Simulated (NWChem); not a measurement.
# C2H4BFN2; SMILES N#CCB(N)F

```xyz
10

N      0.3210     2.6063     0.0000
C     -0.3100     1.6180     0.0000
C     -0.9955     0.3366     0.0000
B      0.0152    -0.9065     0.0000
N      1.4026    -0.7499     0.0000
F     -0.5305    -2.1420     0.0000
H     -1.6612     0.2594    -0.8873
H     -1.6612     0.2594     0.8873
H      1.8459     0.1699     0.0000
H      2.0486    -1.5393     0.0000
```
Atoms are numbered in this order, from 1.

All runs: NWChem. Pople sets run with spherical d functions. All runs use the structure optimised with PBE-D3(BJ)/def2-SVP. Vzz is the largest principal value of the second derivative of the potential at the nucleus (NWChem prints the opposite sign); η is the asymmetry. Non-relativistic.

```json
[
 {"level": "PBE0/def2-SVP", "Vzz N1 (a.u.)": "-0.748", "η N1": "0.06", "Vzz B4 (a.u.)": "0.278", "η B4": "0.66", "Vzz N5 (a.u.)": "-0.674", "η N5": "0.51", "relative time": "1"},
 {"level": "PBE0/6-31G*", "Vzz N1 (a.u.)": "-0.681", "η N1": "0.06", "Vzz B4 (a.u.)": "0.268", "η B4": "0.65", "Vzz N5 (a.u.)": "-0.664", "η N5": "0.45", "relative time": "1"},
 {"level": "CAM-B3LYP/def2-SVP", "Vzz N1 (a.u.)": "-0.786", "η N1": "0.05", "Vzz B4 (a.u.)": "0.294", "η B4": "0.66", "Vzz N5 (a.u.)": "-0.687", "η N5": "0.52", "relative time": "4"}
]
```

The last column is a rough cost ratio, cheapest run = 1.
